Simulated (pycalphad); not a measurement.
Phase fractions of Al-8.232Zn-1.366Sn (wt.%)

Computed with pycalphad from the COST 507 light-alloy database (1999), at 1 atm. The database dates from 1999; later assessments differ in places, in temperatures and in the compounds included. Amounts are mole fractions of atoms.

```tsv
T (K)	liquid	fcc	bct (Sn)	hcp (Zn)
940	1.000	-	-	-
900	0.217	0.783	-	-
860	0.025	0.975	-	-
820	0.007	0.993	-	-
780	0.005	0.995	-	-
740	0.004	0.996	-	-
700	0.004	0.996	-	-
660	0.004	0.996	-	-
620	0.004	0.996	-	-
580	0.004	0.996	-	-
540	0.004	0.996	-	-
500	0.004	0.996	-	-
460	-	0.997	0.003	-
420	-	0.993	0.003	0.004
380	-	0.980	0.003	0.017
```
